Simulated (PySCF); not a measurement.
Gas-phase reaction: H2BNH2 + 3 HF + 4 NH2 = BF3 + 5 NH3

Method: PySCF energies plus ideal-gas RRHO corrections (1 bar). † marks an energy on the PBE0/def2-TZVP geometry and frequencies; other levels use their own. CCSD(T) freezes the core. 6-31G* has spherical d functions here. Open shells (unrestricted): NH2 (multiplicity 2); the rest are closed-shell singlets. B3LYP is the form with VWN-RPA correlation. H2BNH2: computed as isolated molecules; such fragments, hydroxides, amides, oligomers or adducts are transient or little studied in the gas. CCSD(T) isn't extrapolated to the basis-set limit; its ΔH°(298 K) is -1177.5 kJ in def2-SVP and -1174.6 kJ in def2-TZVPP. The harmonic model lacks anharmonicity and excited electronic states, which grow with temperature; levels with a mode under 35 cm⁻¹ are left out.

| level | ΔE electronic, kJ | ΔH°(298 K), kJ | ΔS°(298 K), J/K | ΔG°(600 K), kJ |
|---|---|---|---|---|
| B3LYP/6-31G* | -1330 | -1255 | -313 | -1063 |
| B3LYP/def2-TZVP† | -1238 | -1169 | -311 | -978 |
| BLYP/def2-TZVP† | -1231 | -1162 | -311 | -971 |
| CCSD(T)/def2-TZVPP† | -1244 | -1175 | -311 | -984 |
| HF/6-31G* | -1026 | -948 | -312 | -756 |
| PBE/def2-SVP | -1345 | -1276 | -312 | -1085 |
| PBE0/def2-SVP† | -1300 | -1231 | -311 | -1040 |
| PBE0/def2-TZVP | -1255 | -1186 | -311 | -995 |
| r2SCAN/def2-TZVP† | -1239 | -1170 | -311 | -979 |
| ωB97X-V/def2-TZVP† | -1274 | -1205 | -311 | -1014 |
ΔH° is lowest at PBE/def2-SVP and highest at HF/6-31G*. No reference value is set beside these.
